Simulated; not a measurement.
Worked example: self-consistent single point of a (001) slab of AuAl2 (cut from a parent of space group no. 225; 12 atoms in the cell) in the unnamed code.

Level of theory: revPBE, PAW files made with PBE (plane waves; the unnamed code).

```yaml
crystal:
  lattice:
    - [4.24264, 0.00000, 0.00000]
    - [-4.24264, 4.24264, 0.00000]
    - [0.00000, 0.00000, 26.50000]
  atoms:
    - { symbol: Al, position: [0.52701, 0.00688, 0.41508] }
    - { symbol: Al, position: [0.48719, 0.49752, 0.41381] }
    - { symbol: Al, position: [0.50730, 0.51399, 0.30335] }
    - { symbol: Al, position: [0.51456, 0.99610, 0.30431] }
    - { symbol: Al, position: [0.50554, 0.97640, 0.64439] }
    - { symbol: Al, position: [0.52680, 0.50469, 0.64082] }
    - { symbol: Al, position: [0.46338, 0.49007, 0.52614] }
    - { symbol: Al, position: [0.50586, 0.02772, 0.52957] }
    - { symbol: Au, position: [0.00389, 0.00165, 0.46953] }
    - { symbol: Au, position: [0.94839, 0.46755, 0.36213] }
    - { symbol: Au, position: [0.02485, 0.02126, 0.69610] }
    - { symbol: Au, position: [0.98521, 0.49616, 0.58157] }
```

Reference input (self-consistent single point, DFT, revPBE, plane waves, PAW files made with PBE): kpoints.mp_grid.grid = 7 5 1; hamiltonian.xc = revpbe; hamiltonian.pseudopotentials = {kind: paw} (the program's default PAW files); scf.occupations.method = gaussian; scf.occupations.width = 0.0073 Ry. This run's input differs from it in these lines:

Input for the unnamed code:
```diff
@@ -20,3 +20,3 @@
   mp_grid:
-    grid: [7, 5, 1]
+    grid: [9, 6, 1]
 hamiltonian:
@@ -29,3 +29,3 @@
     method: gaussian
-    width: 0.0073 Ry
+    width: 0.0022 Ry
 output:
```

The program printed (abridged):

```
SCF iter   1: F=—  HF=-56968.468705 eV  |F-HF|=—  |Δ(HF+E_count)|=         —  Δρ=5.77e-2  dr2=2.60e1  ethr=3.10e-3  ⟨swp⟩=11.1  Hψ=8983  notcnv=0  defer=5
all-band conjugate gradients solve this SCF's bands
preconditioner: auto → LDOS
SCF iter   2: F=—  HF=-56970.420331 eV  |F-HF|=—  |Δ(HF+E_count)|=    1.95e0  Δρ=6.39e-2  dr2=2.48e1  ethr=3.10e-3  ⟨swp⟩=4.0  Hψ=4835  notcnv=0  defer=163
   [... lines left out ...]
SCF iter   8: F=—  HF=-56963.867553 eV  |F-HF|=—  |Δ(HF+E_count)|=   4.41e-5  Δρ=4.45e-5  dr2=1.50e-5  ethr=7.52e-8  ⟨swp⟩=2.1  Hψ=2741  notcnv=0  defer=168
SCF iter   9: F=—  HF=-56963.867560 eV  |F-HF|=—  |Δ(HF+E_count)|=   7.65e-6  Δρ=2.41e-5  dr2=3.78e-6  ethr=1.50e-8  ⟨swp⟩=2.1  Hψ=2552  notcnv=0  defer=168
SCF iter  10: F=—  HF=-56963.867561 eV  |F-HF|=—  |Δ(HF+E_count)|=   6.83e-7  Δρ=6.70e-6  dr2=3.17e-7  ethr=3.78e-9  ⟨swp⟩=2.0  Hψ=2753  notcnv=0  defer=168
SCF iter  11: F=-56963.867562 eV  HF=-56963.867562 eV  |F-HF|=1.60e-8  |Δ(HF+E_count)|=   4.07e-7  Δρ=2.91e-6  dr2=8.13e-8  ethr=1.00e-10  ⟨swp⟩=19.0  Hψ=9920  notcnv=0
SCF 1 converged in 11 iterations: F = -56963.867562 eV  dr2 = 8.13e-8
Free energy (F): -56963.867562 eV
Internal energy: -56963.865260 eV  (E = F + TS)
E sigma→0 (E₀):  -56963.866411 eV
Entropy (-TS):   -0.002302 eV (-0.192 meV/atom)
Fermi energy:    2.896493 eV
--- Forces (eV/Å), atoms counted from 1 ---
  atom   1  Al    -0.60191011    -1.07975940     0.30911912
  atom   2  Al     0.01263555     0.22196391     0.27755387
  atom   3  Al    -0.07282007     0.03513823    -0.23631875
  atom   4  Al    -0.04757801    -0.43931577    -0.37289313
  atom   5  Al    -0.72257406     0.33278460    -0.21148509
  atom   6  Al    -0.44802273     0.09478222     0.24765796
  atom   7  Al     0.45451836     0.46804485    -0.00908703
  atom   8  Al     0.26329525    -1.15791336    -0.50590336
   [... lines left out ...]
  atom  12  Au     0.26477207     0.68965743     1.03979313
--- Stress (GPa, compression-positive) ---
        2.136297      -0.043295       0.106421
       -0.043295       2.126560       0.204308
        0.106420       0.204308       2.170459
  P = ⅓ Tr σ = 2.1444 GPa (21.444 kbar)
  The stress holds the Pulay correction. Without it, at fixed plane waves, as pw.x and ABINIT print it: P = 2.1251 GPa
```

The run converged in 11 iterations. Against the reference run the free energy rises by 3.5 meV/atom and the largest force goes from 1.730 to 1.750 eV/Å.

The starting cell has typed, rounded lattice constants, without a prior relaxation at this level. The slab is cut from that crystal, and its faces are unrelaxed. Its atoms were displaced at random. Spin-orbit coupling is off. The two faces of this cut differ, and no dipole correction was used. Forces in this geometry exceed 1 eV/Å.

Cost on one core of a shared machine: roughly 70 s.
